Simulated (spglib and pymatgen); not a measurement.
# Tl2CuF4: one structure

Consider the following.

```xyz
7
Lattice="-2.0837 2.0837 6.7112 2.0837 -2.0837 6.7112 2.0837 2.0837 -6.7112" Properties=species:S:1:pos:R:3 pbc="T T T"
Tl     0.0000     0.0000     4.7706
Tl     0.0000     0.0000     8.6518
Cu     0.0000     0.0000     0.0000
F      0.0000     0.0000     1.8943
F      0.0000     0.0000    11.5281
F      0.0000     2.0837     0.0000
F      2.0837     0.0000     0.0000
```

Question: Reduce this cell to its standard setting and name the space group.

Answer: Tetragonal, point group 4/mmm, Pearson symbol tI14; the primitive cell holds 7 atoms. Sites, in one of the equivalent choices of origin:

Space group I4/mmm (No. 139); a = b = 4.167 Å, c = 13.422 Å, α = β = γ = 90.00°

```json
[
 {"atom": "Tl", "site": "4e", "symmetry": "4mm", "x": "0.0000", "y": "0.0000", "z": "0.3554"},
 {"atom": "Cu", "site": "2a", "symmetry": "4/mmm", "x": "0.0000", "y": "0.0000", "z": "0.0000"},
 {"atom": "F", "site": "4e", "symmetry": "4mm", "x": "0.0000", "y": "0.0000", "z": "0.1411"},
 {"atom": "F", "site": "4c", "symmetry": "mmm.", "x": "0.0000", "y": "0.5000", "z": "0.0000"}
]
```

The structure is the DFT-relaxed one (GGA, GGA+U or r2SCAN) of Materials Project entry mp-1025338. (spglib and pymatgen; tolerance 0.01 Å.)
